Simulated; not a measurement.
System: AlH$_{2}$, net charge -1, singlet state. SMILES of the parent species: [AlH2]
Geometry from a B3LYP-D3(BJ)/def2-TZVP optimisation:
```xyz
3

Al     0.1469     0.0290     0.0457
H     -0.7440    -1.4005    -0.2065
H     -1.1663     1.0235    -0.3871
```
Charge -1, spin multiplicity 1.

Task: Give the harmonic wavenumbers at B3LYP-D3(BJ)/def2-TZVP (finite differences of forces, unscaled).

Result: 822, 1432, 1451 cm⁻¹. Zero-point energy 5.3 kcal/mol.

Task: From these and the geometry, give the ideal-gas thermochemistry at 298.15 K and 1 atm (rigid rotor, harmonic oscillator).

Result: Point group C2v, rotational symmetry number 2. Rotational constants 195.4, 164.7, 89.37 GHz. S(trans) 36.03, S(rot) 14.00, S(vib) 0.22, S(elec, spin only) 0.00, S 50.2 cal/(mol K). H(298) - H(0) 2.42 kcal/mol; G - E(el) -7.3 kcal/mol.
